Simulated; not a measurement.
Input and output of a self-consistent single point for Cd (P-3m1, 2 atoms in the cell) (unnamed code).

Method: PBE (plane waves, PAW; the unnamed code).

```
CELL_PARAMETERS angstrom
      1.48553    -2.57301     0.00000
      1.48553     2.57301     0.00000
      0.00000     0.00000     5.60314
ATOMIC_POSITIONS crystal
  Cd 0.33333 0.66667 0.25892
  Cd 0.66667 0.33333 0.75000
```

Reference input (self-consistent single point, DFT, PBE, plane waves, default PAW files): basis.ecutwfc = 420 eV; kpoints.mp_grid.grid = 13 13 6; hamiltonian.xc = pbe; hamiltonian.pseudopotentials = {kind: paw} (the program's default PAW files); scf.occupations.method = gaussian; scf.occupations.width = 0.1 eV. This run's input differs from it in these lines:

Input for the unnamed code:
```diff
@@ -11,3 +11,3 @@
 kpoints:
-  mp_grid: { grid: [13, 13, 6] }
+  mp_grid: { grid: [14, 14, 7] }
 hamiltonian:
@@ -16,3 +16,3 @@
 scf:
-  occupations: { method: gaussian, width: 0.1 }
+  occupations: { method: gaussian, width: 0.02 }
 output:
```

Output, abridged:

```
SCF iter   1: F=—  HF=-16508.864885 eV  |F-HF|=—  |Δ(HF+E_count)|=         —  Δρ=6.80e-4  dr2=2.22e-4  ethr=1.77e-3  ⟨swp⟩=5.3  Hψ=13596  notcnv=0
all-band conjugate gradients solve this SCF's bands
preconditioner: auto → Kerker (q_TF=auto, 2.697 Å⁻¹)
SCF iter   2: F=—  HF=-16508.865474 eV  |F-HF|=—  |Δ(HF+E_count)|=   5.89e-4  Δρ=4.40e-4  dr2=1.08e-4  ethr=5.55e-7  ⟨swp⟩=2.9  Hψ=7705  notcnv=0  defer=3
SCF iter   3: F=—  HF=-16508.865499 eV  |F-HF|=—  |Δ(HF+E_count)|=   2.57e-5  Δρ=8.13e-5  dr2=5.02e-6  ethr=2.71e-7  ⟨swp⟩=2.5  Hψ=5133  notcnv=0  defer=3
SCF iter   4: F=—  HF=-16508.865505 eV  |F-HF|=—  |Δ(HF+E_count)|=   5.18e-6  Δρ=5.44e-5  dr2=8.32e-7  ethr=1.26e-8  ⟨swp⟩=2.0  Hψ=5185  notcnv=0  defer=3
SCF iter   5: F=—  HF=-16508.865504 eV  |F-HF|=—  |Δ(HF+E_count)|=   9.76e-8  Δρ=1.63e-5  dr2=1.24e-7  ethr=2.08e-9  ⟨swp⟩=2.0  Hψ=5289  notcnv=0  defer=3
SCF iter   6: F=-16508.865505 eV  HF=-16508.865505 eV  |F-HF|=8.37e-9  |Δ(HF+E_count)|=   7.68e-8  Δρ=3.92e-6  dr2=1.64e-8  ethr=2.50e-10  ⟨swp⟩=3.9  Hψ=10153  notcnv=0
SCF 1 converged in 6 iterations: F = -16508.865505 eV  dr2 = 1.64e-8
Free energy (F): -16508.865505 eV
Internal energy: -16508.865128 eV  (E = F + TS)
E sigma→0 (E₀):  -16508.865316 eV
Entropy (-TS):   -0.000376 eV (-0.188 meV/atom)
Fermi energy:    14.884820 eV
--- Forces (eV/Å), atoms counted from 1 ---
  atom   1  Cd     0.00000000     0.00000000    -0.11040023
  atom   2  Cd     0.00000000    -0.00000000     0.11040023
--- Stress (GPa, compression-positive) ---
        4.032420       0.000000      -0.000000
       -0.000000       4.032420      -0.000000
       -0.000000      -0.000000       2.575300
  P = ⅓ Tr σ = 3.5467 GPa (35.467 kbar)
  The stress holds the Pulay correction. Without it, at fixed plane waves, as pw.x and ABINIT print it: P = 3.4807 GPa
```

The run converged in 6 iterations. Against the reference run the free energy rises by 11.2 meV/atom, the pressure goes from 3.34 to 3.55 GPa and the largest force goes from 0.103 to 0.110 eV/Å.

The starting cell has typed, rounded lattice constants, without a prior relaxation at this level. Its lattice was rescaled by up to half a per cent. One atom was moved a little off its site on purpose. With a pressure of about 4 GPa the cell is away from its equilibrium volume at this level. The unnamed code's pressure includes its estimate of the finite-basis (Pulay) stress.
